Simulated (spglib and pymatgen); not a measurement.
**Pr$_{3}$Bi$_{4}$Pt$_{3}$ in I-43d**

Space group I-43d (No. 220); a = b = c = 10.1691 Å, α = β = γ = 90.00°

```
atom  site  symmetry       x       y       z
----  ----  --------  ------  ------  ------
Pr     12b      -4..  0.1250  0.5000  0.2500
Bi     16c       .3.  0.1670  0.1670  0.1670
Pt     12a      -4..  0.0000  0.2500  0.3750
```

**Question.** Describe the stacking of atomic layers parallel to (001) and the surface mesh of an ideal cut.

**Answer.** Surface mesh 10.169 Å × 10.169 Å, angle 90.0°, area 103.41 Å². The stacking repeats (up to a lateral shift) every 5.085 Å. Layers (atoms within 0.1 Å grouped), per mesh:

```csv
layer,height (Å),atoms,gap to next (Å)
1,0.00,Pr2 Pt2,0.84
2,0.84,Bi2,0.43
3,1.27,Pr Pt,0.43
4,1.70,Bi2,0.84
5,2.54,Pr2 Pt2,0.84
6,3.39,Bi2,0.43
7,3.81,Pr Pt,0.43
8,4.24,Bi2,0.84
```

Coordinates from mp-1209333 of the Materials Project (computed, not measured). Analysis: spglib and pymatgen, 0.01 Å.
